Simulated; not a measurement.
Breaking the Si1–Si2 bond in H4Si2 (SMILES [SiH2]=[SiH2]) (multiplicity 1 held, fragments rigid). Energies count from the point at 2.159 Å.
Geometry at that point (charge 0, multiplicity 1):
```xyz
6

Si    -1.06325    -0.03369     0.18322
Si     1.06325     0.03369    -0.18322
H     -1.87856     1.17244    -0.07377
H     -1.80227    -1.28606    -0.08306
H      1.87856    -1.17244     0.07377
H      1.80227     1.28606     0.08306
```

Signs of static correlation in cc-pV(D+d)Z, with CASSCF(4,4), from runs.

| R (Å) | T1 of restricted CCSD | ⟨S²⟩ of UHF | largest double amplitude of restricted CCSD | weight of the CASSCF reference in MRCISD | CASSCF natural occupations |
|---|---|---|---|---|---|
| 1.727 | 0.015 | 0.000 | 0.106 | 0.898 | 1.99 1.94 0.05 0.01 |
| 1.943 | 0.016 | 0.153 | 0.141 | 0.898 | 1.99 1.91 0.08 0.01 |
| 2.159 | 0.018 | 0.526 | 0.181 | 0.899 | 1.98 1.87 0.13 0.02 |
| 2.375 | 0.021 | 0.730 | 0.222 | 0.899 | 1.97 1.81 0.19 0.03 |
| 2.591 | [?] | [?] | 0.262 | 0.899 | 1.96 1.74 0.26 0.04 |
| 2.915 | 0.055 | 0.969 | 0.302 | 0.898 | 1.93 1.62 0.38 0.07 |
| 3.238 | 0.054 | 1.444 | 0.274 | 0.897 | 1.87 1.52 0.48 0.13 |
| 3.778 | 0.015 | 1.225 | 0.126 | 0.901 | 1.91 1.88 0.12 0.09 |
| 4.318 | 0.014 | 1.235 | 0.084 | 0.903 | 1.90 1.89 0.11 0.10 |
| 4.965 | 0.014 | 1.232 | 0.070 | 0.903 | 1.90 1.89 0.11 0.10 |
| 5.829 | 0.014 | 1.229 | 0.065 | 0.904 | 1.90 1.89 0.11 0.10 |
| 6.908 | 0.014 | 1.229 | 0.064 | 0.904 | 1.90 1.89 0.11 0.11 |

Question: Some entries are withheld; supply them.

Answer: 
- 2.591, T1 of restricted CCSD: 0.030
- 2.591, ⟨S²⟩ of UHF: 0.846

Doubts at one or more of the structures used: a restricted determinant that unrestricted orbitals would lower (R-CCSD(T)/cc-pV(D+d)Z); T1 above 0.05 (R-CCSD(T)/cc-pV(D+d)Z, U-CCSD(T)/cc-pV(D+d)Z); a spin-contaminated determinant (U-CCSD(T)/cc-pV(D+d)Z).
